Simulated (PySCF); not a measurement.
C4H9F3Si2, SMILES C[SiH](C)/C=C/[Si](F)(F)F, GFN2-xTB optimised geometry. Atoms within 1.6 Å of the plane z = 0.0 Å (x, y, z in Å): Si1 (-0.60, -0.77, 0.00), F2 (0.99, -0.77, 0.00), F3 (-0.97, -1.27, -1.46), F4 (-0.99, 0.77, 0.00), C5 (-1.38, -1.74, 1.37), H10 (-1.13, -2.80, 1.43).

Calculation: PBE0/def2-SVP (PySCF). Cells within 0.4 Å of a nucleus heavier than hydrogen are left out (blank, or x).

Map of the deformation density (molecule minus spherical neutral atoms) (e/bohr³) on the plane z = 0.0 Å:

```
|3333333333333333333333333333333|
|3333333333333333333333333333333|
|3333333333333333333333333333333|
|3333333333333333333333333333333|
|3333333333333333333333333333333|
|3333333333333333333333333333333|
|3333333333333333333333333333333|
|3333333332233333333333333333333|
|3333333332333333333333333333333|
|3333333334455433333333333333333|
|333333346xxx8533222333333333333|
|333333459xxxx533222233333333333|
|333333358xxx6532222233333333333|
|3333333465x48632222233333333333|
|3322223357998532222333333333333|
|3322222245664211223343333333333|
|3222221122222111345565433333333|
|322221100011x2114777x8433333333|
|32222110002xxx12595xxx532333333|
|32222110002xxx1269xxxx522333333|
|32222111112xxx12586xxx533333333|
|3222221122222101466687433333333|
|3222222222210001234555433333333|
|3322222222210000123333333333333|
|3322222222210001122333333333333|
|3322222222111111122233333333333|
|3332222222111111222233333333333|
|3332222222222222222233333333333|
|3333222222222222222333333333333|
|3333322222222222223333333333333|
|3333322222222222233333333333333|
```
Scale: ten equal steps from -0.019 (start of '0') to 0.039 (end of '9'), in the order '0123456789'; x runs from -3.00 to 3.00, y from -3.00 (bottom) to 3.00 (top).
